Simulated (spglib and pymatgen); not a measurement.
**MgGeP₂: one structure**

Space group I-42d (No. 122); a = b = 5.7593 Å, c = 10.6241 Å, α = β = γ = 90.00°

```
atom  site  symmetry       x       y       z
----  ----  --------  ------  ------  ------
Mg      4b      -4..  0.0000  0.0000  0.5000
Ge      4a      -4..  0.0000  0.0000  0.0000
P       8d       .2.  0.2196  0.2500  0.1250
```

Q: Which lines does a powder of this crystal give with Fe Kα radiation (λ = 1.93735 Å)?

A: Simulated powder pattern, Fe Kα, λ = 1.93735 Å (kinematic, ideal powder, no thermal factors, no anomalous dispersion; the 30 strongest lines at most, above 1 %, up to 2θ = 90°):

```csv
2θ (°),d (Å),I/Imax (%),hkl
22.06,5.063,37,(101)
34.88,3.232,100,(112)
37.46,3.017,4.9,(103)
39.31,2.880,4.3,(200)
42.78,2.656,1.6,(004)
45.53,2.503,6.8,(211)
55.43,2.083,7.0,(213)
56.81,2.036,22,(220)
58.15,1.993,1.5,(105)
59.49,1.952,40,(204)
68.43,1.723,28,(312)
70.05,1.688,2.6,(303)
72.46,1.639,3.3,(215)
73.24,1.624,12,(116)
73.66,1.616,1.9,(224)
75.65,1.580,4.5,(321)
82.60,1.468,1.1,(107)
84.56,1.440,7.1,(400)
85.69,1.424,1.6,(305)
88.77,1.385,2.4,(411)
```

Coordinates from mp-34903 of the Materials Project (computed, not measured). (spglib and pymatgen; tolerance 0.01 Å.)
